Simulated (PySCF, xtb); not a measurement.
Ge(H)2(Me)(OH) (CH₆GeO), SMILES [CH3][GeH2][OH].

GFN2-xTB (xtb) at its own geometry gives an orbital gap of 8.64 eV and a dipole moment of 2.31 D.

Geometry optimised at B3LYP-D3(BJ)/def2-SVP. The values are those of a single conformer.

Task: What does PBE0/def2-TZVPD (PySCF) give? (The exact figures need the calculation; the answer reports its results.)

Result: gap 8.12 eV (levels -8.16 and -0.05 eV), dipole 1.91 D.
